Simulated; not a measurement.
**NaTaS3 (built on the sites of a database entry of NaNbO3): following an unstable mode**

Wanted: the energy along a soft mode of NaTaS3 (built on the sites of a database entry of NaNbO3) and the structure at the end.

Program: an electronic-structure code. Level of theory: DFT PBEsol, scalar-relativistic, plane waves, PAW. Results are calculated unless marked as measured.

This is a report of a sequence of runs, with most program output left out.

The structure was built from a prototype and need not be the compound's stable phase.

## 1. The starting structure

The structure is cubic, space group Pm-3m (No. 221). Conventional cell: a = 4.785 Å, b = 4.785 Å, c = 4.785 Å, α = 90.00°, β = 90.00°, γ = 90.00°. Nearest to Na lie 12 S at 3.38 Å. Nearest to Ta lie 6 S at 2.39 Å. Nearest to S lie 2 Ta at 2.39 Å and 4 Na at 3.38 Å. Farther neighbours and most contacts between anions are not listed.

## 2. Phonons on a q mesh

The cell comes from relaxations at this level that are not shown. Stability and thermal properties need the whole zone. Linear response on a 2×2×2 q mesh gives force constants as far as a supercell of that size would.

Input file input.yaml:

```yaml
crystal:
  lattice:
    - [4.7850491374, 0.0, 0.0]
    - [0.0, 4.7850491374, 0.0]
    - [0.0, 0.0, 4.7850491374]
  atoms:
    - { symbol: Na, position: [0.0, 0.0, 0.0] }
    - { symbol: Ta, position: [0.5, 0.5, 0.5] }
    - { symbol: S, position: [0.5, 0.5, 0.0] }
    - { symbol: S, position: [0.0, 0.5, 0.5] }
    - { symbol: S, position: [0.5, 0.0, 0.5] }
kpoints:
  mp_grid: { grid: [8, 8, 8] }
hamiltonian:
  xc: pbesol
scf:
  occupations: { method: methfessel_paxton, width: 0.15 }
output:
  eigenvalues: true
phonons:
  method: dfpt
  qmesh: [2, 2, 2]
  temperatures: { t_max: 1000, t_step: 50 }
  qpath:
    path:
      - [[0.0, 0.0, 0.0], [0.0, 0.5, 0.0], [0.5, 0.5, 0.0], [0.0, 0.0, 0.0], [0.5, 0.5, 0.5], [0.0, 0.5, 0.0]]
      - [[0.5, 0.5, 0.5], [0.5, 0.5, 0.0]]
    npoints: 10
```

Launch:

```sh
dft run input.yaml --threads 4 --pin off --max-ram 7168MiB --backend cpu --events-out ev --progress --plain --runs-dir out
```

It took 2.8 min on 4 threads of Arm Neoverse V1, shared host; peak memory 1.1 GiB; 11 min of CPU time.

Numbers from this step:

```yaml
volume_per_atom: 21.91 Å³
gap_on_the_k_mesh: 0 eV
sum_rule_residual_before_enforcement: 1.23e-4 eV/Å²
lowest_frequency_on_the_path: -184.6 cm⁻¹
point_group: m-3m
highest_frequency_on_the_path_or_at_a_solved_wavevector: 508.5 cm⁻¹
highest_optical_mode_at_the_zone_centre_no_lo_to_term: 353.5 cm⁻¹
lowest_optical_zone_centre_mode: -30.09 cm⁻¹
lowest_mode_on_the_q_mesh_acoustic_modes_at_gamma_apart: -184.6 cm⁻¹
```

Frequencies (cm⁻¹) solved at each irreducible wavevector; negative means imaginary. Frequencies by wavevector, by row:

| q in reciprocal lattice units | star | mode 1 | mode 2 | mode 3 | mode 4 | mode 13 | mode 14 | mode 15 |
| --- | --- | --- | --- | --- | --- | --- | --- | --- |
| 0 0 0 | 1 | -30.1 | -30.1 | -30.1 | 0 | 353.5 | 353.5 | 353.5 |
| 0 0 -0.5 | 3 | -23.7 | -23.7 | -19.6 | -19.6 | 350 | 350 | 451 |
| 0 -0.5 -0.5 | 3 | -110.7 | -31.4 | -12.5 | 7.7 | 209.5 | 346.7 | 483.7 |
| -0.5 -0.5 -0.5 | 1 | -184.6 | -184.6 | -111.1 | -111.1 | 206.2 | 206.2 | 508.4 |

Interpolated from a 2×2×2 q mesh. Phonon branches along the path, in cm⁻¹:

| point | branch 1 | branch 2 | branch 3 | branch 4 | branch 12 | branch 13 | branch 14 | branch 15 |
| --- | --- | --- | --- | --- | --- | --- | --- | --- |
| Γ | -30 | -30 | -30 | 0 | 88 | 354 | 354 | 354 |
| halfway | -28 | -28 | -4 | -4 | 144 | 352 | 352 | 402 |
| X | -24 | -24 | -20 | -20 | 197 | 350 | 350 | 451 |
| halfway | -50 | -26 | -19 | -16 | 204 | 273 | 349 | 471 |
| M | -111 | -31 | -12 | 8 | 186 | 210 | 347 | 484 |
| halfway | -30 | -25 | -16 | 9 | 177 | 311 | 350 | 440 |
| Γ | -30 | -30 | -30 | 0 | 88 | 354 | 354 | 354 |
| halfway | -42 | -42 | -22 | 21 | 182 | 285 | 285 | 474 |
| R | -185 | -185 | -111 | -111 | 206 | 206 | 206 | 508 |
| halfway | -58 | -45 | -31 | -18 | 206 | 224 | 254 | 495 |
| X | -24 | -24 | -20 | -20 | 197 | 350 | 350 | 451 |
| jump to R | -185 | -185 | -111 | -111 | 206 | 206 | 206 | 508 |
| halfway | -111 | -56 | -46 | -46 | 198 | 198 | 208 | 505 |
| M | -111 | -31 | -12 | 8 | 186 | 210 | 347 | 484 |

Symmetry leaves 4 wavevectors to solve. The lowest mode among them, the acoustic zeros apart, lies at q = (-0.5, -0.5, -0.5) and is imaginary, 184.6i cm⁻¹, so the energy falls along it.

## 3. The mode frozen in, largest atomic shift 0 Å

The mode followed lies at q = (-0.5, -0.5, -0.5) with frequency 111.1i cm⁻¹ and is 3-fold degenerate, one of the unstable modes though not the softest. At small amplitude the distorted cell has space group no. 167 by a symmetry search on the positions. The undistorted cell that holds it gives the zero of energy on the same k mesh.

System of this step: NaTaS3 (built on the sites of a database entry of NaNbO3). Symmetry: Pm-3m, No. 221, cubic system. Conventional cell: a = 4.785 Å, b = 4.785 Å, c = 4.785 Å, α = 90.00°, β = 90.00°, γ = 90.00°. Na has 12 S at 3.38 Å nearest. Nearest to Ta lie 6 S at 2.39 Å. Nearest to S lie 2 Ta at 2.39 Å and 4 Na at 3.38 Å. Farther neighbours and most contacts between anions are not listed.

Input file input.yaml:

```yaml
crystal:
  lattice:
    - [4.7850491374, 4.7850491374, 0.0]
    - [4.7850491374, 0.0, 4.7850491374]
    - [4.7850491374, 0.0, -4.7850491374]
  atoms:
    - { symbol: Na, position: [0.0, 0.0, 0.0] }
    - { symbol: Na, position: [0.0, 0.5, 0.5] }
    - { symbol: Ta, position: [0.5, 0.25, 0.75] }
    - { symbol: Ta, position: [0.5, 0.75, 0.25] }
    - { symbol: S, position: [0.5, 0.0, 0.0] }
    - { symbol: S, position: [0.5, 0.5, 0.5] }
    - { symbol: S, position: [0.5, 0.0, 0.5] }
    - { symbol: S, position: [0.5, 0.5, 0.0] }
    - { symbol: S, position: [0.0, 0.5, 0.0] }
    - { symbol: S, position: [0.0, 0.0, 0.5] }
kpoints:
  mp_grid: { grid: [8, 8, 8] }
hamiltonian:
  xc: pbesol
scf:
  occupations: { method: methfessel_paxton, width: 0.15 }
output:
  forces: true
  stress: true
  eigenvalues: true
```

Wall time 4.7 s (4 threads); peak memory 0.73 GiB; 18 s of CPU time.

Numbers from this step:

- pressure: -0.1594 GPa
- gap on the k-mesh: 0.03281 eV
- energy from the undistorted cell: 0 meV/atom

The run ends at a pressure of -0.16 GPa.

## 4. The mode frozen in, largest atomic shift 0.6 Å

The atoms are moved along the unstable eigenvector, the largest shift by 0.6 Å, with the cell fixed.

input.yaml, the sections that differ from step 3:

```yaml
crystal:
  lattice:
    - [4.7850491374, 4.7850491374, 0.0]
    - [4.7850491374, 0.0, 4.7850491374]
    - [4.7850491374, 0.0, -4.7850491374]
  atoms:
    - { symbol: Na, position: [0.0, 0.0, 0.0] }
    - { symbol: Na, position: [0.0, 0.5, 0.5] }
    - { symbol: Ta, position: [0.5, 0.25, 0.75] }
    - { symbol: Ta, position: [0.5, 0.75, 0.25] }
    - { symbol: S, position: [0.5886645166, 0.0, 0.0] }
    - { symbol: S, position: [0.4113354834, 0.5, 0.5] }
    - { symbol: S, position: [0.5886645166, -0.0886645166, 0.5] }
    - { symbol: S, position: [0.4113354834, 0.5886645166, 0.0] }
    - { symbol: S, position: [0.0, 0.4113354834, 0.0] }
    - { symbol: S, position: [0.0, 0.0886645166, 0.5] }
# kpoints, hamiltonian, scf, output: as in step 3
```

The job ended after 10 s (4 threads; peak memory 0.92 GiB).

Numbers from this step:

* pressure: -5.366 GPa
* gap on the k-mesh: 0 eV
* energy from the undistorted cell: -49.50 meV/atom

The energy, extrapolated to zero smearing, is -49.50 meV/atom against the undistorted cell.

The run ends at a pressure of -5.37 GPa, with forces up to 0.20 eV/Å.

## 5. Energy along the mode, all amplitudes (two of the runs are shown above)

An imaginary frequency means negative curvature, so the energy should fall and then rise again as anharmonic terms take over.

This step gave:

```
depth at the lowest point sampled  : 49.50 meV/atom
largest atomic shift at that point : 0.6 Å
```

Energy from the parent against largest atomic shift:

| largest atomic shift (Å) | energy from the parent (meV/atom) |
| --- | --- |
| 0.000 | 0 |
| 0.040 | -0.545 |
| 0.080 | -2.17 |
| 0.140 | -6.61 |
| 0.220 | -16.0 |
| 0.320 | -31.6 |
| 0.450 | -49.3 |
| 0.600 | -49.5 |

Displacement at unit largest shift by atom:

| atom | x (Å) | y (Å) | z (Å) | size |
| --- | --- | --- | --- | --- |
| Na1 | 0.000 | 0.000 | 0.000 | 0.000 |
| Na2 | 0.000 | 0.000 | 0.000 | 0.000 |
| Ta3 | 0.000 | 0.000 | 0.000 | 0.000 |
| Ta4 | 0.000 | 0.000 | 0.000 | 0.000 |
| S5 | 0.707 | 0.707 | 0.000 | 1.000 |
| S6 | -0.707 | -0.707 | 0.000 | 1.000 |
| S7 | 0.000 | 0.707 | -0.707 | 1.000 |
| S8 | 0.000 | -0.707 | 0.707 | 1.000 |
| S9 | -0.707 | 0.000 | -0.707 | 1.000 |
| S10 | 0.707 | 0.000 | 0.707 | 1.000 |

The lowest of the steps tried is the last one, at 0.6 Å, 49.5 meV/atom below the parent; the bottom of the well need not coincide with a step.

## 6. Relaxation from the frozen mode

Starting from the lowest point found, all atoms and the cell are let go, so that strain and other modes of the same symmetry can join in.

input.yaml, as its differences from that of step 4:

```diff
@@ -26 +26,6 @@
   eigenvalues: true
+relax:
+  adjacent_minimum: "off"
+  f_tol: 0.002
+  max_steps: 120
+  cell: { stress_tol: 0.03 }
```

Elapsed: 77 s, on 4 threads; peak memory 0.96 GiB.

Relaxation path:

| step | energy less that of the first step (eV) | largest force component (eV/Å) | pressure (GPa) | volume (Å³) |
| --- | --- | --- | --- | --- |
| 1 | 0.0000 | 0.1409 | -5.37 | 219.12 |
| 2 | -0.1758 | 0.1386 | 3.16 | 199.83 |
| 3 | -0.2422 | 0.0089 | -0.35 | 206.31 |
| 4 | -0.2436 | 0.0075 | -0.06 | 205.51 |
| 5 | -0.2437 | 0.0036 | -0.10 | 205.42 |
| 6 | -0.2438 | 0.0002 | 0.00 | 205.25 |
| 7* | -0.2428 | 0.0002 | 0.00 | 205.25 |

Relaxation steps marked * repeat the geometry before them on a plane-wave basis chosen anew for their cell, so energy and pressure can jump there.

Forces are held to the 12 operations that the run works with; a distortion that breaks them can't arise in this run.

| conventional cell, symmetrised | before | after | change |
| --- | --- | --- | --- |
| a (Å) | 6.767 | 6.636 | -1.9 % |
| b (Å) | 6.767 | 6.636 | -1.9 % |
| c (Å) | 16.576 | 16.146 | -2.6 % |
| volume (Å³/atom) | 21.91 | 20.52 | -6.3 % |

Final coordinates:

```xyz
10
Lattice="4.6923 4.6923 0.0000 4.6923 0.0000 4.6923 4.6714 0.0209 -4.6714" Properties=species:S:1:pos:R:3 pbc="T T T"
Na    0.0000    0.0000    0.0000
Na    4.6819    0.0104    0.0104
Ta    7.0228    2.3618   -2.3305
Ta    7.0332    2.3514    2.3514
S     2.7649    2.7649    0.0000
S     6.6092    1.9378    0.0104
S     4.6819    2.7754   -2.7545
S     4.6923    1.9274    2.7649
S     1.9274    0.0000    1.9274
S     2.7545    0.0104   -1.9169
```

Numbers from this step:

| Quantity | Value |
| --- | --- |
| pressure | 0.001391 GPa |
| volume per atom | 20.52 Å³ |

The distorted start has space group R-3c; the relaxation ends in R-3c.

## 7. Summary of results

| Property | Result |
| --- | --- |
| unstable mode of the parent | q = (-0.5, -0.5, -0.5), 111i cm⁻¹ |
| depth at the lowest point sampled | 49.5 meV/atom |
| largest atomic shift at that point | 0.6 Å |
| space group reached (within 0.01 Å) | R-3c |
| energy gained over the parent (first relaxation, on the mesh of the frozen mode) | 73.7 meV/atom |
| volume per atom, phase reached | 20.5 Å³ |

What this shows: Along this mode the structure falls into R-3c, 73.7 meV/atom below the parent. At the parent's cell the well is 49.50 meV/atom deep on the steps tried, with its lowest point at a shift of 0.6 Å. That is the last step tried, so the steps alone don't bracket the bottom of the well. Relaxing atoms and cell changes the gain by +24.23 meV/atom against the lowest step (energies at zero smearing). The modes of the phase reached were not computed on this path. Of the 6 patterns followed to their end from this parent, this one ends 12.3 meV/atom above the lowest, I4/mcm. Each path keeps the symmetry of its pattern, so a lower phase may lie along a pattern not tried. With no gap, or one that is small against the smearing, the frequencies hang on the k mesh and the smearing, most of all near Kohn anomalies. Spin-orbit coupling is left out, which can matter for the heavy elements here. The starting cell was built on a prototype and not taken from a measurement, so the phase need not exist.

[Logs are printed without paths, hosts, clocks, repeated set-up lines and the standing remarks that a program may print on its own settings, such as how far it seeks lower states.]

[Hosts, paths, dates, database ids (printed as entryN), source tags and the programs' standing remarks are cut or masked in the printed files.]
